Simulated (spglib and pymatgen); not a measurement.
Space group Pmna (No. 53); a = 7.940 Å, b = 7.554 Å, c = 6.276 Å, α = β = γ = 90.00°

| atom | site | symmetry | x | y | z |
|---|---|---|---|---|---|
| Ta | 4e | 2.. | 0.2929 | 0.0000 | 0.0000 |
| Ni | 4h | m.. | 0.0000 | 0.1144 | 0.1416 |
| Te | 4h | m.. | 0.0000 | 0.2151 | 0.7469 |
| Te | 4g | .2. | 0.2500 | 0.3077 | 0.2500 |

All Ta atoms are moved by 0.15 Å along [111], the rest is kept.

Q: What space group results, and how do the sites split?

A: Triclinic, point group 1 (order 1, from 8), Pearson symbol aP16. (No energy is implied.) Sites in one of the equivalent settings:

Space group P1 (No. 1); a = 6.2756 Å, b = 7.5541 Å, c = 7.9402 Å, α = β = γ = 90.00°

```csv
atom,site,symmetry,x,y,z
Ta,1a,1,0.4881,0.9881,0.1952
Ta,1a,1,0.4881,0.9881,0.7811
Ta,1a,1,0.9881,0.9881,0.2811
Ta,1a,1,0.9881,0.9881,0.6952
Ni,1a,1,0.1416,0.1144,0.0000
Ni,1a,1,0.8584,0.8856,0.0000
Ni,1a,1,0.6416,0.8856,0.5000
Ni,1a,1,0.3584,0.1144,0.5000
Te,1a,1,0.7469,0.2151,0.0000
Te,1a,1,0.2531,0.7849,0.0000
Te,1a,1,0.2469,0.7849,0.5000
Te,1a,1,0.7531,0.2151,0.5000
Te,1a,1,0.2500,0.3077,0.7500
Te,1a,1,0.7500,0.6923,0.2500
Te,1a,1,0.7500,0.6923,0.7500
Te,1a,1,0.2500,0.3077,0.2500
```

The structure is the DFT-relaxed one (GGA, GGA+U or r2SCAN) of Materials Project entry mp-19810. Analysis: spglib and pymatgen, 0.01 Å.
